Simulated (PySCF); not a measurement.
Computed Raman spectrum (relative Raman activity) of a molecule C₄H₈O₂. The structure is a stationary point at r2SCAN-D4/def2-SVP. Other conformers were not sampled. Level of theory: r2SCAN-D4/def2-SVP (PySCF 2.14.0). Frequencies are harmonic and unscaled.

```tsv
ν (cm⁻¹)	relative intensity
651	3.6
788	2.9
855	4.1
933	3.1
997	2.4
1078	2.5
1116	2.3
1325	5.6
1437	10
1443	10
1456	14
1462	13
1481	4.4
1837	2.2
3043	97
3057	100
3068	68
3133	83
3143	57
3150	48
3160	9.2
3199	48
```

### Question
Pick the molecule that these values belong to.
A) CO/C=C/OC
B) O[C@H]1C[C@@H](O)C1
C) CO[C@@H]1CCO1
D) CCOC(C)=O

### Answer
D, CCOC(C)=O
